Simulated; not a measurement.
The lowest singlet and triplet of AlF (SMILES [F][Al]); geometries from B3LYP-D3(BJ)/def2-TZVP, each state relaxed from the structure named, with no frequency check.
Singlet (charge 0, multiplicity 1):
| atom | x (Å) | y (Å) | z (Å) |
|---|---|---|---|
| F | 0.0000 | 0.0000 | -0.9878 |
| Al | 0.0000 | 0.0000 | 0.6838 |
Triplet (charge 0, multiplicity 3):
```xyz
2

F      0.000     0.000    -0.984
Al     0.000     0.000     0.682
```

A positive gap puts the triplet lower; no zero-point energy. R- takes a restricted singlet. U- takes an unrestricted singlet (broken symmetry where lower, unprojected). The triplet is unrestricted in single-reference levels. Active spaces average the two states.

Correlated levels freeze the cores.

The values were computed with Gaussian orbitals. Values without a source in brackets are computed.

```
level                                       gap E(singlet) − E(triplet), adiabatic (kcal/mol)
------------------------------------------  -------------------------------------------------
R-r2SCAN/def2-TZVPP                                                                    -67.89
R-B3LYP/def2-TZVPP                                                                     -78.01
R-CCSD/cc-pV(T+d)Z                                                                     -75.34
U-CCSD/cc-pV(T+d)Z                                                                     -75.34
U-CCSD(T)/cc-pV(D+d)Z                                                                  -77.23
R-CCSD(T)/cc-pV(T+d)Z                                                                  -75.84
R-CCSD(T)/cc-pV(Q+d)Z                                                                  -75.45
SA-CASSCF(2,3)/cc-pV(Q+d)Z                                                         (withheld)
FIC-MRCISD+Q on SA-CASSCF(2,3)/cc-pV(Q+d)Z                                             -75.15
```

Question: Fill in the missing entries.

Answer: 
- SA-CASSCF(2,3)/cc-pV(Q+d)Z, gap E(singlet) − E(triplet), adiabatic (kcal/mol): -72.30
